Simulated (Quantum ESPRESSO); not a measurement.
## BeTe (P6₃mc) under strain

```yaml
crystal:
  lattice:
    - [3.99664, 0.00000, 0.00000]
    - [-1.99832, 3.46119, 0.00000]
    - [0.00000, 0.00000, 6.58677]
  atoms:
    - { symbol: Be, position: [0.66667, 0.33333, 0.50068] }
    - { symbol: Be, position: [0.33333, 0.66667, 0.00068] }
    - { symbol: Te, position: [0.66667, 0.33333, 0.87432] }
    - { symbol: Te, position: [0.33333, 0.66667, 0.37432] }
```
The cell was made here from a computed Materials Project entry: atoms relaxed in the unchanged cell (PBE without dispersion, pw.x of a modified build of Quantum ESPRESSO, symmetry kept). The parent is BeTe in P6₃mc; whether this form has been observed was not checked. Stability against distortions was not tested.

The last row's change in full: strained by +2 % along the unique axis and by -1 % across it, atoms relaxed (PBE, pw.x of Quantum ESPRESSO); the other rows go along the same path.

Method: field gradients by a PBE PAW density (pw.x of Quantum ESPRESSO, JTH datasets) with the all-electron reconstruction of Petrilli and co-workers, 20 Ha, k-mesh 7×7×4 through Γ. Values are those of the named site's first atom. Cores are frozen. Be, Te had no test against all-electron runs. Spin–orbit coupling is left out, a limit on Te.

Unchanged cell: Vzz Be (a.u.) = 0.001, Vzz Te (a.u.) = 0.153.

How do these values move along the path (axial strain (%): -2, -1, +1, +2)?


```
axial strain (%)  Vzz Be (a.u.)  Vzz Te (a.u.)
----------------  -------------  -------------
-2                       -0.004         -0.139
-1                       -0.001          0.007
0                         0.001          0.153
+1                        0.003          0.298
+2                        0.006          0.441
```

As single numbers, gradients under 0.02 a.u. lie near what cutoff and mesh leave (some 0.003 a.u. in our sweeps); these rows share cutoff and mesh counts, so their differences are steadier.
